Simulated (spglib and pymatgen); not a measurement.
Space group Pnma (No. 62); a = 8.706 Å, b = 4.723 Å, c = 8.868 Å, α = 90.00°, β = 90.00°, γ = 90.00°

```
atom  site  symmetry       x       y       z
----  ----  --------  ------  ------  ------
Sr      4c       .m.  0.0062  0.2500  0.1817
Ga      4c       .m.  0.1665  0.2500  0.5846
H       8d         1  0.2738  0.0249  0.1708
H       4c       .m.  0.0164  0.7500  0.4020
H       4c       .m.  0.0185  0.2500  0.9127
H       4c       .m.  0.2173  0.2500  0.4111
```

Question: Generate every atomic position in the conventional cell.

Answer: 28 atoms, in fractional coordinates:

| atom | x | y | z |
|---|---|---|---|
| Sr | 0.0062 | 0.2500 | 0.1817 |
| Sr | 0.4938 | 0.7500 | 0.6817 |
| Sr | 0.5062 | 0.2500 | 0.3183 |
| Sr | 0.9938 | 0.7500 | 0.8183 |
| Ga | 0.1665 | 0.2500 | 0.5846 |
| Ga | 0.3335 | 0.7500 | 0.0846 |
| Ga | 0.6665 | 0.2500 | 0.9154 |
| Ga | 0.8335 | 0.7500 | 0.4154 |
| H | 0.2262 | 0.5249 | 0.6708 |
| H | 0.2262 | 0.9751 | 0.6708 |
| H | 0.2738 | 0.0249 | 0.1708 |
| H | 0.2738 | 0.4751 | 0.1708 |
| H | 0.7262 | 0.5249 | 0.8292 |
| H | 0.7262 | 0.9751 | 0.8292 |
| H | 0.7738 | 0.0249 | 0.3292 |
| H | 0.7738 | 0.4751 | 0.3292 |
| H | 0.0164 | 0.7500 | 0.4020 |
| H | 0.4836 | 0.2500 | 0.9020 |
| H | 0.5164 | 0.7500 | 0.0980 |
| H | 0.9836 | 0.2500 | 0.5980 |
| H | 0.0185 | 0.2500 | 0.9127 |
| H | 0.4815 | 0.7500 | 0.4127 |
| H | 0.5185 | 0.2500 | 0.5873 |
| H | 0.9815 | 0.7500 | 0.0873 |
| H | 0.2173 | 0.2500 | 0.4111 |
| H | 0.2827 | 0.7500 | 0.9111 |
| H | 0.7173 | 0.2500 | 0.0889 |
| H | 0.7827 | 0.7500 | 0.5889 |

The structure is the DFT-relaxed one (GGA, GGA+U or r2SCAN) of Materials Project entry mp-1192424. Worked out with spglib and pymatgen to 0.01 Å.
